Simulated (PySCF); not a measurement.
Gas-phase reaction: AlOH + 2 C2H5OH ⇌ AlCH3 + 2 CH3OH + HCHO (formaldehyde)

Method: PySCF energies plus ideal-gas RRHO corrections (1 bar). † marks an energy on the PBE0/def2-TZVP geometry and frequencies; other levels use their own. MP2 and CCSD(T) freeze the core. All species are closed-shell singlets. B3LYP is the form with VWN-RPA correlation. AlCH3: computed as isolated molecules; such fragments, hydroxides, amides, oligomers or adducts are transient or little studied in the gas. MP2 isn't extrapolated to the basis-set limit. CCSD(T) isn't extrapolated to the basis-set limit.

| level | ΔH°(298 K), kJ |
|---|---|
| B3LYP/def2-TZVP† | 291 |
| BLYP/def2-TZVP† | 271 |
| CCSD(T)/def2-TZVPP† | 306 |
| HF/def2-TZVP† | [?] |
| M06-2X/def2-TZVP† | 317 |
| MP2/def2-SVP† | 312 |
| PBE/def2-SVP | [?] |
| PBE0/def2-QZVP† | 315 |
| PBE0/def2-SVP† | [?] |
| PBE0/def2-TZVP | 313 |
| LDA/def2-TZVP† | [?] |

**Question.** Fill in the missing entries.

**Answer.** 
- HF/def2-TZVP†, ΔH°(298 K), kJ: 281
- PBE/def2-SVP, ΔH°(298 K), kJ: 303
- PBE0/def2-SVP†, ΔH°(298 K), kJ: 318
- LDA/def2-TZVP†, ΔH°(298 K), kJ: 362
